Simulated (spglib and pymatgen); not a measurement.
Rb2NaErF6 in Fm-3m

Space group Fm-3m (No. 225); a = b = c = 8.960 Å, α = β = γ = 90.00°

```
atom  site  symmetry       x       y       z
----  ----  --------  ------  ------  ------
Rb      8c      -43m  0.2500  0.2500  0.2500
Na      4a      m-3m  0.0000  0.0000  0.0000
Er      4b      m-3m  0.5000  0.5000  0.5000
F      24e      4m.m  0.0000  0.0000  0.2590
```

### Question
How many optical modes are there at Γ, of which symmetry, and which show in IR and Raman spectra?

### Answer
Point group m-3m, 10 atoms in the primitive cell, 30 modes. Γ = A1g + Eg + T1g + 2T2g + 5T1u + T2u. Acoustic: T1u. IR active: 4T1u. Raman active: A1g + Eg + 2T2g. Silent: T1g + T2u. (Labels as in phonopy's character tables, standard setting.)

### Question
State what symmetry allows for the dielectric, piezoelectric and elastic tensors.

### Answer
| Quantity | Value |
|---|---|
| Point group | m-3m |
| Centre of inversion | yes |
| Chiral (Sohncke) group | no |
| Spontaneous polarisation | forbidden |
| Dielectric tensor | 1 independent; non-zero ε11, ε22, ε33 |
| Piezoelectric tensor | all zero |
| Elastic tensor | 3 independent; non-zero C11, C12, C13, C22, C23, C33, C44, C55, C66 |

(Cartesian frame: a along x, b in the xy plane; Voigt indices.)

Coordinates from mp-13815 of the Materials Project (computed, not measured). By spglib and pymatgen, symprec 0.01 Å.
